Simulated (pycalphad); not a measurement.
Computed with pycalphad from the COST 507 light-alloy database (1999), at 1 atm. The database dates from 1999; later assessments differ in places, in temperatures and in the compounds included. Phase fractions are per mole of atoms.

Problem. Give the equilibrium state of Li-20.02Mg (wt.%) at 480 K.

Solution. 
```
T = 480.00 K, P = 101325 Pa, N = 1 mol of atoms
G = -16750 J/mol, H = 5999 J/mol, S = 47.39 J/(mol K)  (SER reference)
chemical potentials (J/mol): Li -15556, Mg -33458
phase             fraction      x(Li)      x(Mg)
LIQUID              0.5200     0.9568     0.0432
BCC_A2              0.4800     0.9078     0.0922
```

BCC_A2 is bcc.
